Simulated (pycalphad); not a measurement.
**Phase fractions of Mg-2.246Al-7.725Cu (wt.%)**

All values are pycalphad results on the COST 507 light-alloy database (1999) (1 atm), not direct measurements. The database dates from 1999; later assessments differ in places, in temperatures and in the compounds included. Phase fractions are per mole of atoms. Kinetics are ignored, which matters at the lower temperatures.

```tsv
T (°C)	liquid	hcp	LAVES_C15	LAVES_C36
617	1.000	-	-	-
577	0.465	0.535	-	-
537	0.292	0.708	-	-
497	-	0.927	0.073	-
457	-	0.926	0.074	-
417	-	0.926	0.074	-
377	-	0.925	0.075	-
337	-	0.924	0.076	-
297	-	0.924	0.076	-
257	-	0.923	0.073	0.004
217	-	0.922	0.056	0.022
177	-	0.922	0.043	0.035
137	-	0.921	0.033	0.045
97	-	0.921	0.025	0.053
```

Database names, with the compositions (at.%) that they take in these runs: LAVES_C15: Cu 41-44 Mg 33 Al 23-26; LAVES_C36: Cu 36-38 Mg 33 Al 29-31.
